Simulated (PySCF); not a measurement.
Precursor series W F-CH3. Isolated molecules, 0 K electronic values unless said otherwise. One relaxed conformer stands for each flexible species; it need not be the lowest.

Computed with B3LYP-D3(BJ)/def2-TZVP // r2SCAN-D4/def2-SVP run with PySCF. B3LYP has the VWN-RPA correlation part, as in Gaussian. 

```tsv
species	coordination number	charge on the central atom (Mulliken) (e)
0 of 6 F replaced by CH3 ([W(F)6])	6	1.84
2 of 6 F replaced by CH3	6	1.53
3 of 6 F replaced by CH3	6	1.45
4 of 6 F replaced by CH3	6	1.29
5 of 6 F replaced by CH3 ([W(F)(CH3)5])	6	1.23
6 of 6 F replaced by CH3 ([W(CH3)6])	6	1.14
```
